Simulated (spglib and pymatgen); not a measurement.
Simulated powder pattern, Fe Kα, λ = 1.93735 Å (kinematic, ideal powder, no thermal factors, no anomalous dispersion; the 14 strongest lines at most, above 1 %, up to 2θ = 90°):

| 2θ (°) | I/Imax (%) |
|---|---|
| 21.13 | 4.1 |
| 30.05 | 5.5 |
| 43.02 | 1.8 |
| 48.40 | 53 |
| 53.36 | 49 |
| 56.88 | 100 |
| 62.46 | 27 |
| 65.67 | 25 |
| 66.73 | 5.0 |
| 70.86 | 6.7 |
| 73.89 | 3.0 |
| 74.89 | 14 |
| 81.77 | 2.3 |
| 86.61 | 2.3 |

### Question
Which structure gives this pattern?
A. In3(Co10B3)2, Fm-3m (No. 225), a = b = c = 10.6845 Å, α = β = γ = 90.00°
B. In2(Co7B2)3, Fm-3m (No. 225), a = b = c = 10.5684 Å, α = β = γ = 90.00°
C. Y6InCo2, Immm (No. 71), a = 9.5539 Å, b = 9.7192 Å, c = 10.0116 Å, α = β = γ = 90.00°
D. Lu6InCo2, Immm (No. 71), a = 9.2174 Å, b = 9.3373 Å, c = 9.6886 Å, α = β = γ = 90.00°

### Answer
B, In2(Co7B2)3, Fm-3m (No. 225), a = b = c = 10.5684 Å, α = β = γ = 90.00°

Other candidates: Lu6InCo2, DFT-relaxed, Materials Project mp-1210681; In3(Co10B3)2, DFT-relaxed, Materials Project mp-1193971; Y6InCo2, DFT-relaxed, Materials Project mp-1207941.

Structure: Materials Project mp-1194164, relaxed with DFT. Analysis: spglib and pymatgen, 0.01 Å.
